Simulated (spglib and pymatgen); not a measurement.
Space group Pmma (No. 51); a = 5.2263 Å, b = 3.6728 Å, c = 5.2392 Å, α = β = γ = 90.00°

```csv
atom,site,symmetry,x,y,z
Ca,2e,mm2,0.2500,0.0000,0.2450
Zn,2f,mm2,0.2500,0.5000,0.7385
```

The cell is strained by +3 % along [100]; perpendicular directions and fractional coordinates are kept.

Give the symmetry of the changed crystal and its independent sites.

Orthorhombic, point group mmm (order 8, from 8), Pearson symbol oP4. Geometry alone; nothing is said of energy. Sites in one of the equivalent settings:

Space group Pmma (No. 51); a = 5.3830 Å, b = 3.6728 Å, c = 5.2392 Å, α = β = γ = 90.00°

| atom | site | symmetry | x | y | z |
|---|---|---|---|---|---|
| Ca | 2e | mm2 | 0.2500 | 0.0000 | 0.2450 |
| Zn | 2f | mm2 | 0.2500 | 0.5000 | 0.7385 |

The structure is the DFT-relaxed one (GGA, GGA+U or r2SCAN) of Materials Project entry mp-1038828. By spglib and pymatgen, symprec 0.01 Å.
